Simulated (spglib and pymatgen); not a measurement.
The cell below is in an arbitrary setting: basis, origin, orientation and order of atoms are not standard.

```cif
data_B4Ca8Cl4N8
_chemical_formula_sum 'B4 Ca8 Cl4 N8'
_space_group_name_H-M_alt 'P 1'
_space_group_IT_number 1
_cell_length_a 3.92044
_cell_length_b 12.36851
_cell_length_c 9.85773
_cell_angle_alpha 97.242
_cell_angle_beta 66.565
_cell_angle_gamma 108.480
loop_
_space_group_symop_operation_xyz
  'x, y, z'
loop_
_atom_site_label
_atom_site_type_symbol
_atom_site_fract_x
_atom_site_fract_y
_atom_site_fract_z
_atom_site_occupancy
B1 B 0.36991 0.39570 0.15952 1
B2 B 0.53891 0.56470 0.65952 1
B3 B 0.90247 0.06470 0.79596 1
B4 B 0.73347 0.89570 0.29596 1
Ca1 Ca 0.66515 0.05990 0.52848 1
Ca2 Ca 0.50575 0.90050 0.02848 1
Ca3 Ca 0.08474 0.32039 0.86938 1
Ca4 Ca 0.76663 0.55990 0.92700 1
Ca5 Ca 0.18764 0.14001 0.08610 1
Ca6 Ca 0.60723 0.40050 0.42700 1
Ca7 Ca 0.86802 0.82039 0.58610 1
Ca8 Ca 0.40436 0.64001 0.36938 1
Cl1 Cl 0.79474 0.29137 0.63036 1
Cl2 Cl 0.09998 0.79137 0.82512 1
Cl3 Cl 0.17240 0.66903 0.13036 1
Cl4 Cl 0.47764 0.16903 0.32512 1
N1 N 0.72093 0.60776 0.52056 1
N2 N 0.35672 0.51727 0.79428 1
N3 N 0.55145 0.85264 0.43492 1
N4 N 0.28258 0.44313 0.29428 1
N5 N 0.46581 0.35264 0.02056 1
N6 N 0.98980 0.01727 0.66120 1
N7 N 0.80657 0.10776 0.93492 1
N8 N 0.91566 0.94313 0.16120 1
```

Task: What is the symmetry of this crystal? Give space group, standard cell and sites.

Result: Orthorhombic, point group mmm, Pearson symbol oP24; the primitive cell holds 24 atoms. Sites, in one of the equivalent choices of origin:

Space group Pnma (No. 62); a = 11.731 Å, b = 3.920 Å, c = 9.045 Å, α = β = γ = 90.00°

```tsv
atom	site	symmetry	x	y	z
Ca	4c	.m.	0.0902	0.2500	0.6084
Ca	4c	.m.	0.1703	0.2500	0.0507
B	4c	.m.	0.1655	0.7500	0.3182
N	4c	.m.	0.2129	0.7500	0.1835
N	4c	.m.	0.1224	0.7500	0.4572
Cl	4c	.m.	0.4388	0.2500	0.3474
```

Structure: Materials Project mp-23632, relaxed with DFT. Worked out with spglib and pymatgen to 0.01 Å.
